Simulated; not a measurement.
System: C$_{2}$N$_{2}$, charge 0, singlet. C2N2 (SMILES N#CC#N).
B3LYP-D3(BJ)/def2-TZVP minimum from the program:
```xyz
4

N      0.0000     0.0000    -1.8403
C      0.0000     0.0000    -0.6880
C      0.0000     0.0000     0.6880
N      0.0000     0.0000     1.8403
```

Total energies in hartree. UHF or UKS for unpaired electrons; spin-orbit terms are left out. Cores are frozen in correlated methods. No relativity. The restricted determinant of C2N2 (N#CC#N, singlet) is unstable towards broken spin symmetry in at least one set run.

```tsv
species	HF/cc-pVTZ	CCSD(T)/cc-pVTZ	HF/cc-pVQZ	CCSD(T)/cc-pVQZ	CCSDT(Q)/cc-pVTZ
1: C2N2 (SMILES N#CC#N)	-184.64968	-185.35355	-184.66152	-185.40400	-185.35662
2: N (quartet)	-54.40069	-54.51471	-54.40372	-54.52482	-54.51507
3: C (triplet)	-37.69157	-37.78076	-37.69331	-37.78654	-37.78126
```

Problem. Work out the enthalpy of formation at 298 K (by atomisation, with harmonic B3LYP-D3(BJ) thermal terms and the atoms' measured values of the G2/97 table; no spin-orbit terms) in kcal/mol: take Hartree-Fock from cc-pVQZ, extrapolate the CCSD(T) correlation energy as X^-3 (X = 3, 4), and add CCSDT(Q) - CCSD(T) in cc-pVTZ. The further terms named in the bracket sum to +0.91742 hartree. 1 hartree = 627.51 kcal/mol.

Solution. 
Species 1: correlation (64·(-0.74248) - 27·(-0.70387))/37 = -0.77065; step -0.00307; E1 = -184.66152 + (-0.77065) + (-0.00307) = -185.43524
Species 2: correlation (64·(-0.12110) - 27·(-0.11402))/37 = -0.12627; step -0.00036; E2 = -54.40372 + (-0.12627) + (-0.00036) = -54.53035
Species 3: correlation (64·(-0.09323) - 27·(-0.08919))/37 = -0.09618; step -0.00050; E3 = -37.69331 + (-0.09618) + (-0.00050) = -37.78999
+1·E1 -2·E2 -2·E3 +0.91742 = 0.12286 hartree = 77.1 kcal/mol. Measured: 74.1 kcal/mol, 310.1 kJ/mol (Active Thermochemical Tables 1.112 (ions: stationary electron), as tabulated in the package chemicals); atomic spin-orbit terms, which the calculations lack, would raise the computed values. The composite differs from it by +3.0 kcal/mol; core, relativistic and spin-orbit terms are not in it. So large a gap may also come from another state or conformer, or from a fault of the table, which was not checked at its source.
